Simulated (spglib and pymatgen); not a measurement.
Sr₂H₄Pd: orthorhombic, a = 7.6496 Å, b = 5.5206 Å, c = 9.7460 Å, α = 90.00°, β = 90.00°, γ = 90.00°.

Compute d for (-2 3 2) and (2 -1 0) and their interplanar angle.

d(-2 3 2) = 1.570 Å, d(2 -1 0) = 3.144 Å, angle between normals 145.4°; both lie in the zone [1 2 -2].

Give the spacings of the planes (3 2 -1) and (113) and the angle between them.

d(3 2 -1) = 1.839 Å, d(113) = 2.629 Å, angle between normals 65.6°; both lie in the zone [7 -10 1].

Give the spacings of the planes (3 0 -1) and (-1 -1 3) and the angle between them.

d(3 0 -1) = 2.467 Å, d(-1 -1 3) = 2.629 Å, angle between normals 122.5°; both lie in the zone [-1 -8 -3].

Structure: Materials Project mp-1179173, relaxed with DFT. By spglib and pymatgen, symprec 0.01 Å.
